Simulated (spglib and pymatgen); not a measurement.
An unreduced description of a crystal follows.

```yaml
crystal:
  lattice:
    - [-0.17199, -3.71888, -1.57231]
    - [8.26215, -1.99272, -6.57766]
    - [5.20195, -1.70541, -1.72889]
  atoms:
    - { symbol: Rh, position: [0.51191, 0.06321, 0.00786] }
    - { symbol: Rh, position: [0.01191, 0.56321, 0.00786] }
    - { symbol: Si, position: [0.13954, 0.93558, 0.00786] }
    - { symbol: Si, position: [0.38428, 0.69084, 0.00786] }
    - { symbol: Y, position: [0.76191, 0.31321, 0.00786] }
```

**Question.** What is the symmetry of this crystal? Give space group, standard cell and sites.

**Answer.** Tetragonal, point group 4/mmm, Pearson symbol tI10; the primitive cell holds 5 atoms. Sites, in one of the equivalent choices of origin:

Space group I4/mmm (No. 139); a = b = 4.0413 Å, c = 9.9583 Å, α = β = γ = 90.00°

```tsv
atom	site	symmetry	x	y	z
Y	2a	4/mmm	0.0000	0.0000	0.0000
Si	4e	4mm	0.0000	0.0000	0.3776
Rh	4d	-4m2	0.0000	0.5000	0.2500
```

Structure: Materials Project mp-3441, relaxed with DFT. Worked out with spglib and pymatgen to 0.01 Å.
